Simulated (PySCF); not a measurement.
Gas-phase reaction: 3 SiH + 2 H + C3H7 (i-propyl) ⇌ 3 CH3SiH

Computed with PySCF and rigid-rotor harmonic-oscillator thermochemistry at 1 bar. † marks an energy on the PBE0/def2-TZVP geometry and frequencies; other levels use their own. 6-31G* has spherical d functions here. Open shells (unrestricted): SiH (multiplicity 2), H (multiplicity 2), C3H7 (i-propyl) (multiplicity 2); the rest are closed-shell singlets. Spin-orbit splitting is ignored; it lowers the true energy and changes the entropy of SiH. B3LYP is the form with VWN-RPA correlation. CH3SiH: computed as isolated molecules; such fragments, hydroxides, amides, oligomers or adducts are transient or little studied in the gas.

PBE0/def2-SVP† gives ΔH°(298 K) = -948 kJ.

Task: What do B3LYP/6-31G*, PBE/def2-SVP, B3LYP/def2-TZVP† give?

Result: B3LYP/6-31G*: -953 kJ; PBE/def2-SVP: -960 kJ; B3LYP/def2-TZVP†: -974 kJ. For scale, ΔH°(298 K) is -948 kJ at this level, -1026 kJ at ωB97M-V/def2-TZVP†, and runs from -1147 to -677 kJ over the 19 levels computed.
